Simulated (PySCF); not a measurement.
Gas-phase reaction: SnH₄ + 4 Cl + 3 SnO₂ → 4 SnHCl + 2 O₃

Method: PySCF energies plus ideal-gas RRHO corrections (1 bar). † marks an energy on the PBE0/def2-TZVP geometry and frequencies; other levels use their own. CCSD(T) freezes the core. Open shells (unrestricted): Cl (multiplicity 2); the rest are closed-shell singlets. Spin-orbit splitting is ignored; it lowers the true energy and changes the entropy of Cl. Sn: scalar-relativistic def2 core potential, no spin-orbit coupling. SnO₂, SnHCl: computed as isolated molecules; such fragments, hydroxides, amides, oligomers or adducts are transient or little studied in the gas. CCSD(T) isn't extrapolated to the basis-set limit. Strong static correlation: O₃. Warning, large T1 diagnostic: O₃, SnO₂ (CCSD(T)/def2-TZVPP†).

BLYP/def2-TZVP† gives ΔH°(298 K) = -382 kJ.

Task: What do PBE0/def2-TZVP, ωB97X-V/def2-TZVP†, CCSD(T)/def2-TZVPP† give?

Result: PBE0/def2-TZVP: -438 kJ; ωB97X-V/def2-TZVP†: -408 kJ; CCSD(T)/def2-TZVPP†: -285 kJ. For scale, ΔH°(298 K) is -382 kJ at this level, -431 kJ at ωB97M-V/def2-TZVP†, and runs from -718 to -122 kJ over the 18 levels computed.
